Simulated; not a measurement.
## A self-consistent single point of Na4HgP2 (P1, 7 atoms in the cell) with the unnamed code

Method of the run: LDA (PW92), default PAW files made with PBE (plane waves; the unnamed code).

Input as run:

Input for the unnamed code:
```yaml
crystal:
  lattice:
    - [2.48442000, 1.43438100, 8.50798000]
    - [-2.48442000, 1.43438100, 8.50798000]
    - [0.00000000, -2.86876100, 8.50798000]
  atoms:
    - { symbol: Na, position: [0.80314400, 0.77471000, 0.80128400] }
    - { symbol: Na, position: [0.20336300, 0.21435800, 0.21578500] }
    - { symbol: Na, position: [0.55963700, 0.61788600, 0.60540900] }
    - { symbol: Na, position: [0.41074000, 0.38373900, 0.40353300] }
    - { symbol: Hg, position: [0.01896000, -0.01410900, -0.00472200] }
    - { symbol: P, position: [0.07695200, 0.10970600, 0.09426100] }
    - { symbol: P, position: [0.92720400, 0.91371000, 0.88444900] }
basis:
  ecutwfc: 420.0
kpoints:
  mp_grid: { grid: [5, 5, 5] }
hamiltonian:
  xc: lda
  pseudopotentials: { kind: paw }
scf:
  occupations: { method: cold, width: 0.1 }
output:
  forces: true
  eigenvalues: true
  stress: true
```

Output (repeated stretches shortened):

```
WARN dft: RAYON_NUM_THREADS=1 ignored (pool sized by the plan → 1); use --threads N
basis.fft_grid_basis auto: the FFT boxes are laid along the combinations [[1, 0, -1], [0, 1, -1], [0, 0, 1]] of the cell's own vectors, 4.969, 4.969 and 8.979 …
Pseudopotentials: kind: paw
Pseudopotential: Na, paw, valence charge 9
Pseudopotential: Hg, paw, valence charge 20
Pseudopotential: P, paw, valence charge 5
Crystal: 7 atoms, lattice volume = 181.914 Å³
Basis set: ecut = 420 eV, 3503 PW (Γ), FFT grids on a1−a3, a2−a3, a3
Bands: 40, of which v1, the nominal top of the filled ones, is band 33 counted from 1 (32 counted from 0)
Symmetry: 1 space group operations
Space group: P1 (ITA 1), of the structure as read, at distance tolerance 5.7e-5 Å
k-points: 63 of 125 (time reversal used)
PAW frozen core: Na, regenerated for the run's functional, and the local potential with it
PAW frozen core: Hg, regenerated for the run's functional, and the local potential with it
PAW frozen core: P, regenerated for the run's functional, and the local potential with it
Initial density: superposition of atomic densities (neutral atoms: chi_scale 0, normalization atom), corrected by the library's trained network
Initial wavefunctions: pseudopotential atomic-orbital guess
Eigensolver: davidson
Functional: x = slater, c = lda
SCF iter   1: F=—  HF=-20843.199748 eV  |F-HF|=—  |Δ(HF+E_count)|=         —  Δρ=6.31e-3  dr2=7.93e-2  ethr=1.77e-3  ⟨swp⟩=7.9  Hψ=11025  notcnv=0
all-band conjugate gradients solve this SCF's bands
preconditioner: auto → Resta (q_TF=auto, 2.304 Å⁻¹)
SCF iter   2: F=—  HF=-20843.170672 eV  |F-HF|=—  |Δ(HF+E_count)|=   2.91e-2  S|Δr|=   3.47e-7  Δρ=2.16e-3  dr2=1.11e-2  ethr=1.20e-4  ⟨swp⟩=2.1  Hψ=4570  notcnv=0
SCF iter   3: F=—  HF=-20843.167789 eV  |F-HF|=—  |Δ(HF+E_count)|=   2.88e-3  S|Δr|=   6.38e-8  Δρ=6.54e-4  dr2=1.06e-3  ethr=1.68e-5  ⟨swp⟩=2.3  Hψ=3160  notcnv=0
SCF iter   4: F=—  HF=-20843.167616 eV  |F-HF|=—  |Δ(HF+E_count)|=   1.73e-4  S|Δr|=   5.47e-9  Δρ=1.51e-4  dr2=1.53e-4  ethr=1.60e-6  ⟨swp⟩=2.0  Hψ=3137  notcnv=0
SCF iter   5: F=—  HF=-20843.167592 eV  |F-HF|=—  |Δ(HF+E_count)|=   2.43e-5  S|Δr|=   4.45e-9  Δρ=5.80e-5  dr2=7.55e-6  ethr=2.32e-7  ⟨swp⟩=2.0  Hψ=2772  notcnv=0
SCF iter   6: F=—  HF=-20843.167523 eV  |F-HF|=—  |Δ(HF+E_count)|=   6.93e-5  S|Δr|=   1.01e-9  Δρ=2.12e-5  dr2=1.37e-6  ethr=1.14e-8  ⟨swp⟩=2.7  Hψ=3215  notcnv=0
SCF iter   7: F=—  HF=-20843.167523 eV  |F-HF|=—  |Δ(HF+E_count)|=   2.62e-7  S|Δr|=  3.13e-11  Δρ=5.92e-6  dr2=1.60e-7  ethr=2.07e-9  ⟨swp⟩=2.0  Hψ=3225  notcnv=0
SCF iter   8: F=-20843.167523 eV  HF=-20843.167523 eV  |F-HF|=3.87e-9  |Δ(HF+E_count)|=   1.66e-8  S|Δr|=  1.51e-10  Δρ=2.09e-6  dr2=2.08e-8  ethr=1.52e-10  ⟨swp⟩=11.9  Hψ=11074  notcnv=0
SCF 1 converged in 8 iterations: F = -20843.167523 eV  dr2 = 2.08e-8
SCF converged after 8 iterations
Stability not checked (fill_not_monotonic)
Free energy (F): -20843.167523 eV
F+E_penalty+E_count: -20843.167523 eV  (lagrangian_ev)
Harris-Foulkes:  -20843.167523 eV  (|F-HF|=3.87e-9)
Internal energy: -20843.167523 eV  (E = F + TS)
E sigma→0 (E₀):  -20843.167523 eV
Fermi energy:    4.516757 eV
Step filling:    the computed levels leave a gap of 0.7981 eV = 8.0 smearing widths
--- Per-component energies (eV) ---
  E_band       = -1454.208991
  E_kinetic    = 1226.932291
  E_local      = -9523.979331  (includes V_loc(G=0)·N_el)
  E_nonlocal   = 615.561977
  E_hartree    = 3716.573759
  E_xc         = -493.626102
  E_vxc        = -581.951122  (∫ρ·V_xc dr)
  E_paw        = -11712.705904  (= ΣΔE_a)
  E_vpaw       = -623.927102  (= ΣTr[D̂ρ^β])
  E_aug_tail   = 0.000785  (compensation charges beyond the density's cutoff)
  E_ewald      = -4673.299352
  E_core_change = 1.374356  (= ΣΔE_core)
  E_smearing   = 0.000000  (= −TS)
  E_closure    = 0.000000  (closes the sum)
  E_count      = -0.000000  (occupations off the electron count; not in F)
  Σ components = -20843.167523   (vs F -20843.167523, Δ=0.00e0)
--- Forces (eV/Å), atoms counted from 1 ---
  atom   1  Na    -0.17146061     0.07951743     0.02386641
  atom   2  Na    -0.01330168     0.12088071    -0.18081598
  atom   3  Na     0.51141123     0.28027662     0.12743247
  atom   4  Na    -0.16327304    -0.01476168     0.06033123
  atom   5  Hg    -0.19245791    -0.02002776     0.56145378
  atom   6  P      0.37920806    -0.06266426    -0.15479489
  atom   7  P     -0.35012752    -0.38323294    -0.43737847
  max |Σ_I F_I| component: 9.45e-5 eV/Å
--- Stress (GPa, compression-positive) ---
       -0.707845       0.197574       0.180739
        0.197574      -0.946182      -0.000758
        0.180739      -0.000758      -1.357571
  P = ⅓ Tr σ = -1.0039 GPa (-10.039 kbar)
  The stress holds the Pulay correction. Without it, at fixed plane waves, as pw.x and ABINIT print it: P = -1.0187 GPa
--- Band table (eV; the first three rows and the last of 63) ---
  k-point 0: bands = ["-111.3487", "-59.7239", "-59.5876", "-59.5772", "-47.2874", "-47.1925", "-47.1754", "-47.0337", "-19.8373", "-19.8041", "-19.7857", "-19.7260", "-19.7137", "-19.6967", "-19.6914", "-19.6767", "-19.6667", "-19.5575", [...]
  k-point 1: bands = ["-111.3487", "-59.7239", "-59.5876", "-59.5772", "-47.2873", "-47.1926", "-47.1754", "-47.0337", "-19.8386", "-19.8046", "-19.7878", "-19.7264", "-19.7118", "-19.6956", "-19.6922", "-19.6775", "-19.6677", "-19.5566", [...]
  k-point 2: bands = ["-111.3487", "-59.7239", "-59.5876", "-59.5772", "-47.2871", "-47.1927", "-47.1753", "-47.0338", "-19.8405", "-19.8055", "-19.7912", "-19.7270", "-19.7084", "-19.6956", "-19.6925", "-19.6788", "-19.6693", "-19.5552", [...]
  k-point 62: bands = ["-111.3487", "-59.7239", "-59.5876", "-59.5772", "-47.2872", "-47.1926", "-47.1753", "-47.0338", "-19.8394", "-19.8075", "-19.7891", "-19.7269", "-19.7131", "-19.6961", "-19.6887", "-19.6783", "-19.6698", "-19.5555", [...]
```

The run converged in 8 iterations.

The starting cell comes from a database of computed structures (which also holds hypothetical and non-ambient phases and stackings), without a prior relaxation at this level. Its atoms were displaced at random from the sites of space group no. 166. Spin-orbit coupling is off. The unnamed code's pressure includes its estimate of the finite-basis (Pulay) stress.

Cost on one core of a shared machine: roughly 40 s.
